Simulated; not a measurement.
**Refining one setting for Sb (Fm-3m, 1 atom in the cell)**

```yaml
crystal:
  lattice:
    - [0.00000, 2.39571, 2.39571]
    - [2.39571, 0.00000, 2.39571]
    - [2.39571, 2.39571, 0.00000]
  atoms:
    - { symbol: Sb, position: [0.00000, 0.00000, 0.00000] }
```

Level of theory: PBE (plane waves, PAW).

The starting cell was generated: these elements placed on a structure prototype, without a prior relaxation; it need not be a known phase or ordering of this composition. The program's pressure includes its estimate of the finite-basis (Pulay) stress.

Held fixed: basis.ecutwfc = 30.9 Ry; hamiltonian.xc = pbe; hamiltonian.pseudopotentials = {kind: paw} (the program's default PAW files); scf.occupations.method = cold; scf.occupations.width = 0.0037 Ry.

ΔF is the free energy per atom less that of the last row (29 29 29).

The series runs over kpoints.mp_grid.grid = 1 1 1; 2 2 2; 3 3 3; 4 4 4; 5 5 5; 6 6 6; 7 7 7; 8 8 8; 10 10 10; 11 11 11; 13 13 13; 16 16 16; 19 19 19; 23 23 23; 29 29 29.

Task: From which setting on does the pressure stay within 0.5 GPa of the last one?

Result: From kpoints.mp_grid.grid = 10 10 10 on; the one before it is off by 0.59 GPa. The value it settles on is -0.1 GPa at this level of theory and with the other settings as held.

```json
[
 {"kpoints.mp_grid.grid": "1 1 1", "ΔF (meV/atom)": "15972.8", "pressure (GPa)": "106.93", "k-points": "1", "iterations": "7"},
 {"kpoints.mp_grid.grid": "2 2 2", "ΔF (meV/atom)": "-488.8", "pressure (GPa)": "-3.80", "k-points": "3", "iterations": "7"},
 {"kpoints.mp_grid.grid": "3 3 3", "ΔF (meV/atom)": "-653.9", "pressure (GPa)": "-0.98", "k-points": "4", "iterations": "5"},
 {"kpoints.mp_grid.grid": "4 4 4", "ΔF (meV/atom)": "-12.0", "pressure (GPa)": "-1.43", "k-points": "8", "iterations": "6"},
 {"kpoints.mp_grid.grid": "5 5 5", "ΔF (meV/atom)": "55.8", "pressure (GPa)": "-0.07", "k-points": "10", "iterations": "5"},
 {"kpoints.mp_grid.grid": "6 6 6", "ΔF (meV/atom)": "-30.3", "pressure (GPa)": "-0.12", "k-points": "16", "iterations": "6"},
 {"kpoints.mp_grid.grid": "7 7 7", "ΔF (meV/atom)": "19.5", "pressure (GPa)": "-0.08", "k-points": "20", "iterations": "5"},
 {"kpoints.mp_grid.grid": "8 8 8", "ΔF (meV/atom)": "8.1", "pressure (GPa)": "0.52", "k-points": "29", "iterations": "6"},
 {"kpoints.mp_grid.grid": "10 10 10", "ΔF (meV/atom)": "1.75", "pressure (GPa)": "0.05", "k-points": "47", "iterations": "6"},
 {"kpoints.mp_grid.grid": "11 11 11", "ΔF (meV/atom)": "7.7", "pressure (GPa)": "-0.38", "k-points": "56", "iterations": "6"},
 {"kpoints.mp_grid.grid": "13 13 13", "ΔF (meV/atom)": "5.2", "pressure (GPa)": "0.12", "k-points": "84", "iterations": "6"},
 {"kpoints.mp_grid.grid": "16 16 16", "ΔF (meV/atom)": "4.9", "pressure (GPa)": "-0.03", "k-points": "145", "iterations": "5"},
 {"kpoints.mp_grid.grid": "19 19 19", "ΔF (meV/atom)": "1.13", "pressure (GPa)": "0.05", "k-points": "220", "iterations": "5"},
 {"kpoints.mp_grid.grid": "23 23 23", "ΔF (meV/atom)": "-0.05", "pressure (GPa)": "-0.14", "k-points": "364", "iterations": "5"},
 {"kpoints.mp_grid.grid": "29 29 29", "ΔF (meV/atom)": "0.00", "pressure (GPa)": "-0.07", "k-points": "680", "iterations": "6"}
]
```

Keys are those of the program.
